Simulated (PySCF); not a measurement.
C₂H₄F₂Si, SMILES F/C=C\[SiH2]F. Atoms are numbered in the order given.

```xyz
9

F      1.8264     0.9008    -1.0094
C      1.7415    -0.3223    -0.4537
C      0.6117    -0.7430     0.1166
Si    -0.9328     0.2991     0.1993
F     -2.0715    -0.6069     0.9398
H      2.6847    -0.8697    -0.5431
H      0.6245    -1.7499     0.5466
H     -1.4341     0.6523    -1.1514
H     -0.7290     1.5271     1.0066
```

The structure is a stationary point at TPSSh-D3(BJ)/def2-SVP. The structure was generated by enumeration; whether it is a known compound was not checked. Other conformers were not sampled.

Two levels are set side by side: PBE/pcSseg-1 (PySCF) and B3LYP/pcSseg-1 (PySCF). GIAO shifts against CFCl3 (¹⁹F), TMS (²⁹Si), TMS (¹H), TMS (¹³C) at the same level; non-relativistic, no solvent, atoms listed together averaged. Differences are taken from unrounded values.

```csv
quantity,PBE
δ(¹⁹F) of F1 (ppm),-89.7
δ(¹³C) of C2 (ppm),171.4
δ(¹³C) of C3 (ppm),107.1
δ(²⁹Si) of Si4 (ppm),-1.8
δ(¹⁹F) of F5 (ppm),-259.7
δ(¹H) of H6 (ppm),7.30
δ(¹H) of H7 (ppm),5.20
"δ(¹H) of H8, H9 (ppm)",6.09
```

Task: These are the PBE values. What does B3LYP give? (Estimate from the structure and the level; the computed values follow.)

Result: 
```
quantity                B3LYP  PBE minus B3LYP
---------------------  ------  ---------------
δ(¹⁹F) of F1 (ppm)      -88.7             -1.0
δ(¹³C) of C2 (ppm)      174.2             -2.8
δ(¹³C) of C3 (ppm)      110.0             -2.9
δ(²⁹Si) of Si4 (ppm)     -8.7              7.0
δ(¹⁹F) of F5 (ppm)     -236.6            -23.0
δ(¹H) of H6 (ppm)        7.26             0.04
δ(¹H) of H7 (ppm)        5.20             0.00
δ(¹H) of H8, H9 (ppm)    5.75             0.34
```

Rough cost on one machine, each run with all the roots and properties that it gave: B3LYP against PBE within a factor of 2.
